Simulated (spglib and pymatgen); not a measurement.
# Eu(PRh)2 structure problem

The cell below is in an arbitrary setting: basis, origin, orientation and order of atoms are not standard.

```cif
data_Eu2P4Rh4
_chemical_formula_sum 'Eu2 P4 Rh4'
_space_group_name_H-M_alt 'P 1'
_space_group_IT_number 1
_cell_length_a 4.02188
_cell_length_b 8.06229
_cell_length_c 5.71397
_cell_angle_alpha 79.511
_cell_angle_beta 110.606
_cell_angle_gamma 75.556
loop_
_space_group_symop_operation_xyz
  'x, y, z'
loop_
_atom_site_label
_atom_site_type_symbol
_atom_site_fract_x
_atom_site_fract_y
_atom_site_fract_z
_atom_site_occupancy
Eu1 Eu 0.30595 0.70662 0.40785 1
Eu2 Eu 0.80595 0.20662 0.90785 1
P1 P 0.99814 0.39881 0.48442 1
P2 P 0.11376 0.51443 0.83128 1
P3 P 0.61376 0.01443 0.33128 1
P4 P 0.49814 0.89881 0.98442 1
Rh1 Rh 0.68095 0.58162 0.03285 1
Rh2 Rh 0.18095 0.08162 0.53285 1
Rh3 Rh 0.93095 0.83162 0.78285 1
Rh4 Rh 0.43095 0.33162 0.28285 1
```

Problem. Reduce this cell to its standard setting and name the space group.

Solution. Tetragonal, point group 4/mmm, Pearson symbol tI10; the primitive cell holds 5 atoms. Sites, in one of the equivalent choices of origin:

Space group I4/mmm (No. 139); a = b = 4.0219 Å, c = 9.9119 Å, α = β = γ = 90.00°

```tsv
atom	site	symmetry	x	y	z
Eu	2a	4/mmm	0.0000	0.0000	0.0000
P	4e	4mm	0.0000	0.0000	0.3844
Rh	4d	-4m2	0.0000	0.5000	0.2500
```

Structure: Materials Project mp-8582, relaxed with DFT. By spglib and pymatgen, symprec 0.01 Å.
